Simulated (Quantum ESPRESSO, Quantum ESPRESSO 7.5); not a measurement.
**NaCdCl3 (cubic perovskite type): gap and tunnelling decay against the lattice constant**

Wanted: energy, gap and decay constants of NaCdCl3 (cubic perovskite type) over a range of lattice constants.

Calculated with Quantum ESPRESSO 7.5; plane-wave DFT, PBE, GBRV ultrasoft pseudopotentials.

The structure was built from a prototype and need not be the compound's stable phase.

## 1. Starting point

Symmetry: Pm-3m, No. 221, cubic system. The conventional cell has a = 4.930 Å, b = 4.930 Å, c = 4.930 Å, α = 90.00°, β = 90.00°, γ = 90.00°. Nearest to Na lie 12 Cl at 3.49 Å. Nearest to Cl lie 2 Cd at 2.46 Å and 4 Na at 3.49 Å. Nearest to Cd lie 6 Cl at 2.46 Å. Farther neighbours and most contacts between anions are not listed.

## 2. Ground state, a = 4.93 Å

pwcond needs a cell whose third axis lies along the current and stands perpendicular to the other two.

a0.scf.in reads:

```
&control
  prefix = 'a0.scf'
  outdir = './out'
  pseudo_dir = './pseudo'
  calculation = 'scf'
  tprnfor = .true.
/
&system
  ibrav = 0
  nat = 5
  ntyp = 3
  ecutwfc = 40
  ecutrho = 200
  occupations = 'fixed'
  nbnd = 25
/
&electrons
  conv_thr = 1e-09
  mixing_beta = 0.6
  electron_maxstep = 120
/
ATOMIC_SPECIES
  Na  22.9898  na_pbe_v1.5.uspp.F.UPF
  Cl  35.4500  cl_pbe_v1.4.uspp.F.UPF
  Cd  112.4140  cd_pbe_v1.uspp.F.UPF
CELL_PARAMETERS angstrom
  4.93000000000000 0.00000000000000 0.00000000000000
  0.00000000000000 4.93000000000000 0.00000000000000
  0.00000000000000 0.00000000000000 4.93000000000000
ATOMIC_POSITIONS crystal
  Na  0.000000000000 0.000000000000 0.000000000000
  Cl  0.500000000000 0.500000000000 0.000000000000
  Cd  0.500000000000 0.500000000000 0.500000000000
  Cl  0.500000000000 0.000000000000 0.500000000000
  Cl  0.000000000000 0.500000000000 0.500000000000
K_POINTS automatic
  6 6 6 0 0 0
```

Run with:

```sh
> OMP_NUM_THREADS=1 mpirun -n 4 pw.x -nk 4 -in a0.scf.in > a0.scf.out
```

What it wrote:

```text
Program PWSCF v.7.5 starts
[citation notice left out]

     Parallel version (MPI & OpenMP), running on       4 processor cores
     Number of MPI processes:                 4
     Threads/MPI process:                     1

     MPI processes distributed on     1 nodes
[...]
Current dimensions of program PWSCF are:
     Max number of different atomic species (ntypx) = 10
     Max number of k-points (npk) =  40000
     Max angular momentum in pseudopotentials (lmaxx) =  4
     Message from routine setup:
     using ibrav=0 with symmetry is DISCOURAGED, use correct ibrav instead

     K-points division:     npool     =       4
     Subspace diagonalization in iterative solution of the eigenvalue problem:
     a serial algorithm will be used

     G-vector sticks info
     --------------------
     sticks:   dense  smooth     PW     G-vecs:    dense   smooth      PW
     Sum        1369    1101    333                38497    27609    4457

     Using Slab Decomposition

     bravais-lattice index     =            0
     lattice parameter (alat)  =       9.3163  a.u.
     unit-cell volume          =     808.6067 (a.u.)^3
     number of atoms/cell      =            5
     number of atomic types    =            3
     number of electrons       =        42.00
     number of Kohn-Sham states=           25
     kinetic-energy cutoff     =      40.0000  Ry
     charge density cutoff     =     200.0000  Ry
     scf convergence threshold =      1.0E-09
     mixing beta               =       0.6000
     number of iterations used =            8  plain     mixing
     Exchange-correlation= SLA  PW   PBE  PBE
                           (   1   4   3   4   0   0   0)

     celldm(1)=   9.316350  celldm(2)=   0.000000  celldm(3)=   0.000000
     celldm(4)=   0.000000  celldm(5)=   0.000000  celldm(6)=   0.000000

     crystal axes: (cart. coord. in units of alat)
               a(1) = (   1.000000   0.000000   0.000000 )
               a(2) = (   0.000000   1.000000   0.000000 )
               a(3) = (   0.000000   0.000000   1.000000 )

     reciprocal axes: (cart. coord. in units 2 pi/alat)
               b(1) = (  1.000000  0.000000  0.000000 )
               b(2) = (  0.000000  1.000000  0.000000 )
               b(3) = (  0.000000  0.000000  1.000000 )

     PseudoPot. # 1 for Na read from file:
     ./pseudo/na_pbe_v1.5.uspp.F.UPF
     Pseudo is Ultrasoft, Zval =  9.0
     Generated by new atomic code, or converted to UPF format
     Using radial grid of  819 points,  5 beta functions with:
                l(1) =   0
                l(2) =   0
                l(3) =   1
                l(4) =   1
                l(5) =   2
     Q(r) pseudized with  8 coefficients,  rinner =    1.250   1.250   1.250
                                                       1.250   1.250

     PseudoPot. # 2 for Cl read from file:
     ./pseudo/cl_pbe_v1.4.uspp.F.UPF
     Pseudo is Ultrasoft + core correction, Zval =  7.0
     Generated by new atomic code, or converted to UPF format
     Using radial grid of  909 points,  6 beta functions with:
                l(1) =   0
                l(2) =   0
                l(3) =   1
                l(4) =   1
                l(5) =   2
                l(6) =   2
     Q(r) pseudized with  8 coefficients,  rinner =    1.300   1.300   1.300
                                                       1.300   1.300

     PseudoPot. # 3 for Cd read from file:
     ./pseudo/cd_pbe_v1.uspp.F.UPF
     Pseudo is Ultrasoft + core correction, Zval = 12.0
     Generated by new atomic code, or converted to UPF format
     Using radial grid of  889 points,  6 beta functions with:
                l(1) =   0
                l(2) =   0
                l(3) =   1
                l(4) =   1
                l(5) =   2
                l(6) =   2
     Q(r) pseudized with  6 coefficients,  rinner =    1.000   1.000   1.000
                                                       1.000   1.000

     atomic species   valence    mass     pseudopotential
     Na                9.00    22.98980     Na( 1.00)
     Cl                7.00    35.45000     Cl( 1.00)
     Cd               12.00   112.41400     Cd( 1.00)

     48 Sym. Ops., with inversion, found

   Cartesian axes

     site n.     atom                  positions (alat units)
         1        Na     tau(   1) = (   0.0000000   0.0000000   0.0000000  )
         2        Cl     tau(   2) = (   0.5000000   0.5000000   0.0000000  )
         3        Cd     tau(   3) = (   0.5000000   0.5000000   0.5000000  )
         4        Cl     tau(   4) = (   0.5000000   0.0000000   0.5000000  )
         5        Cl     tau(   5) = (   0.0000000   0.5000000   0.5000000  )

     number of k points=    20
                       cart. coord. in units 2pi/alat
        k(    1) = (   0.0000000   0.0000000   0.0000000), wk =   0.0092593
        k(    2) = (   0.0000000   0.0000000   0.1666667), wk =   0.0555556
        k(    3) = (   0.0000000   0.0000000   0.3333333), wk =   0.0555556
        k(    4) = (   0.0000000   0.0000000  -0.5000000), wk =   0.0277778
        k(    5) = (   0.0000000   0.1666667   0.1666667), wk =   0.1111111
        k(    6) = (   0.0000000   0.1666667   0.3333333), wk =   0.2222222
        k(    7) = (   0.0000000   0.1666667  -0.5000000), wk =   0.1111111
        k(    8) = (   0.0000000   0.3333333   0.3333333), wk =   0.1111111
        k(    9) = (   0.0000000   0.3333333  -0.5000000), wk =   0.1111111
        k(   10) = (   0.0000000  -0.5000000  -0.5000000), wk =   0.0277778
[...]
k(   20) = (  -0.5000000  -0.5000000  -0.5000000), wk =   0.0092593

     Dense  grid:    38497 G-vectors     FFT dimensions: (  45,  45,  45)

     Smooth grid:    27609 G-vectors     FFT dimensions: (  40,  40,  40)

     Estimated max dynamical RAM per process >      68.97 MB

     Estimated total dynamical RAM >     247.69 MB

     Check: negative core charge=   -0.000002

     Initial potential from superposition of free atoms

     starting charge      41.4936, renormalised to      42.0000

     negative rho (up, down):  6.896E-02 0.000E+00
     Starting wfcs are   26 randomized atomic wfcs

     total cpu time spent up to now is        1.2 secs

     per-process dynamical memory:    61.1 Mb

     Self-consistent Calculation

     iteration #  1     ecut=    40.00 Ry     beta= 0.60
     Davidson diagonalization with overlap
     ethr =  1.00E-02,  avg # of iterations =  5.4

     Threshold (ethr) on eigenvalues was too large:
     Diagonalizing with lowered threshold

     Davidson diagonalization with overlap
     ethr =  3.65E-04,  avg # of iterations =  4.5

     negative rho (up, down):  6.947E-02 0.000E+00

     total cpu time spent up to now is        2.0 secs

     total energy              =    -310.32194742 Ry
     estimated scf accuracy    <       0.14523817 Ry

     iteration #  2     ecut=    40.00 Ry     beta= 0.60
[...]
negative rho (up, down):  6.844E-02 0.000E+00

[...]
total energy              =    -310.35428412 Ry
     estimated scf accuracy    <       0.01194102 Ry

     iteration #  3     ecut=    40.00 Ry     beta= 0.60
[...]
negative rho (up, down):  6.774E-02 0.000E+00

[...]
total energy              =    -310.35547274 Ry
     estimated scf accuracy    <       0.00130141 Ry

     iteration #  4     ecut=    40.00 Ry     beta= 0.60
[...]
negative rho (up, down):  6.770E-02 0.000E+00

[...]
total energy              =    -310.35566565 Ry
     estimated scf accuracy    <       0.00006221 Ry

     iteration #  5     ecut=    40.00 Ry     beta= 0.60
[...]
negative rho (up, down):  6.773E-02 0.000E+00

[...]
total energy              =    -310.35571488 Ry
     estimated scf accuracy    <       0.00000387 Ry

     iteration #  6     ecut=    40.00 Ry     beta= 0.60
[...]
negative rho (up, down):  6.771E-02 0.000E+00

[...]
total energy              =    -310.35571801 Ry
     estimated scf accuracy    <       0.00000092 Ry

     iteration #  7     ecut=    40.00 Ry     beta= 0.60
[...]
negative rho (up, down):  6.771E-02 0.000E+00

[...]
total energy              =    -310.35571831 Ry
     estimated scf accuracy    <       0.00000010 Ry

     iteration #  8     ecut=    40.00 Ry     beta= 0.60
[...]
negative rho (up, down):  6.771E-02 0.000E+00

[...]
total energy              =    -310.35571833 Ry
     estimated scf accuracy    <          2.4E-09 Ry

     iteration #  9     ecut=    40.00 Ry     beta= 0.60
[...]
negative rho (up, down):  6.771E-02 0.000E+00

[...]
End of self-consistent calculation

          k = 0.0000 0.0000 0.0000 (  3407 PWs)   bands (ev):

   -47.8939 -19.7944 -19.7944 -19.7944 -11.1749 -10.3595 -10.3595  -3.3548
    -3.3548  -3.3548  -2.8770  -2.8770  -0.4735  -0.4735  -0.4735   2.0146
     2.0146   2.0146   2.2140   2.2140   2.2140   5.6419   6.9877  11.0156
    11.0156

          k = 0.0000 0.0000 0.1667 (  3451 PWs)   bands (ev):

   -47.8939 -19.7946 -19.7944 -19.7944 -11.1179 -10.3720 -10.3574  -3.3774
    -3.3774  -3.3545  -3.2797  -2.8767  -0.4053  -0.4053  -0.1223   1.9523
     1.9581   1.9943   1.9943   2.1863   2.1863   6.2269   7.3257  10.8913
    11.3715

          k = 0.0000 0.0000 0.3333 (  3483 PWs)   bands (ev):

   -47.8939 -19.7950 -19.7943 -19.7943 -10.9889 -10.4087 -10.3531  -3.8924
    -3.4205  -3.4205  -3.3539  -2.8762  -0.2626  -0.2626   0.4458   1.4495
     1.8495   1.9228   1.9228   2.1536   2.1536   7.6136   8.1877  10.2990
    12.0465

          k = 0.0000 0.0000-0.5000 (  3450 PWs)   bands (ev):

   -47.8939 -19.7952 -19.7943 -19.7943 -10.9123 -10.4374 -10.3510  -4.1492
    -3.4411  -3.4411  -3.3535  -2.8758  -0.1871  -0.1871   0.9133   0.9881
     1.7973   1.8727   1.8727   2.1466   2.1466   8.7494   8.9570   9.5092
    12.0207

          k = 0.0000 0.1667 0.1667 (  3465 PWs)   bands (ev):

   -47.8939 -19.7946 -19.7946 -19.7944 -11.0609 -10.3751 -10.3631  -3.4037
    -3.4020  -3.3779  -3.3760  -3.1129  -0.5159  -0.3356   0.3468   1.5832
     1.8795   1.9840   2.0648   2.1489   2.3936   6.6654   7.6333  11.0598
    11.3819

          k = 0.0000 0.1667 0.3333 (  3465 PWs)   bands (ev):

   -47.8939 -19.7950 -19.7945 -19.7943 -10.9318 -10.4058 -10.3615  -3.9137
    -3.4483  -3.4199  -3.3761  -3.1867  -0.4900  -0.1894   0.8826   1.2605
     1.6988   1.9279   2.1008   2.1516   2.4622   7.8691   8.4127  10.5203
    11.6144

[...]
highest occupied, lowest unoccupied level (ev):     3.6201    5.6419

!    total energy              =    -310.35571833 Ry
     estimated scf accuracy    <          3.1E-10 Ry

     The total energy is the sum of the following terms:
     one-electron contribution =    -140.51050202 Ry
     hartree contribution      =      91.66674090 Ry
     xc contribution           =     -82.41851186 Ry
     ewald contribution        =    -179.09344536 Ry

     convergence has been achieved in   9 iterations

     negative rho (up, down):  6.771E-02 0.000E+00

     Forces acting on atoms (cartesian axes, Ry/au):

     atom    1 type  1   force =     0.00000000    0.00000000    0.00000000
     atom    2 type  2   force =     0.00000000    0.00000000    0.00000000
     atom    3 type  3   force =     0.00000000    0.00000000    0.00000000
     atom    4 type  2   force =     0.00000000    0.00000000    0.00000000
     atom    5 type  2   force =     0.00000000    0.00000000    0.00000000

     Total force =     0.000000     Total SCF correction =     0.000000

[...]
=------------------------------------------------------------------------------=
   JOB DONE.
=------------------------------------------------------------------------------=
```

Wall time 6.9 s (4 MPI ranks of Intel Xeon 6975P-C (Granite Rapids), shared host); peak memory 0.44 GiB.

Numbers from this step:

* free energy: -4222.6047 eV
* valence top, on the run's zero: 3.620 eV
* conduction bottom, on the run's zero: 5.642 eV
* gap by band count: 2.022 eV

[end of part 1 of 4]

[Logs are printed without paths, hosts, clocks, repeated set-up lines and the standing remarks that a program may print on its own settings, such as how far it seeks lower states.]

[Hosts, paths, dates, database ids (printed as entryN), source tags and the programs' standing remarks are cut or masked in the printed files.]

[Maps of the electrostatic potential energy from the unnamed code leave out the sawtooth potential of an applied field or a dipole correction, so their vacuum need not be flat; planar profiles and work functions include it.]
